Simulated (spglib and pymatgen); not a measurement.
SbS$_{8}$Cl$_{3}$ in P-1

Space group P-1 (No. 2); a = 8.252 Å, b = 8.886 Å, c = 10.962 Å, α = 95.57°, β = 107.60°, γ = 111.25°

| atom | site | symmetry | x | y | z |
|---|---|---|---|---|---|
| Sb | 2i | 1 | 0.1913 | 0.9296 | 0.1517 |
| S | 2i | 1 | 0.1492 | 0.4901 | 0.1804 |
| S | 2i | 1 | 0.2815 | 0.5731 | 0.3799 |
| S | 2i | 1 | 0.7221 | 0.2008 | 0.5660 |
| S | 2i | 1 | 0.0606 | 0.7696 | 0.4973 |
| S | 2i | 1 | 0.8761 | 0.3307 | 0.1394 |
| S | 2i | 1 | 0.7109 | 0.4582 | 0.0923 |
| S | 2i | 1 | 0.6571 | 0.5246 | 0.2547 |
| S | 2i | 1 | 0.1600 | 0.2336 | 0.6539 |
| Cl | 2i | 1 | 0.4959 | 0.0432 | 0.7881 |
| Cl | 2i | 1 | 0.2300 | 0.1040 | 0.9980 |
| Cl | 2i | 1 | 0.2475 | 0.1516 | 0.3214 |

Question: Decompose the zone-centre vibrations into irreducible representations and say which are IR or Raman active.

Answer: Point group -1, 24 atoms in the primitive cell, 72 modes. Γ = 36Ag + 36Au. Acoustic: 3Au. IR active: 33Au. Raman active: 36Ag. Silent: none. (Labels as in phonopy's character tables, standard setting.)

The structure is the DFT-relaxed one (GGA, GGA+U or r2SCAN) of Materials Project entry mp-28064. By spglib and pymatgen, symprec 0.01 Å.
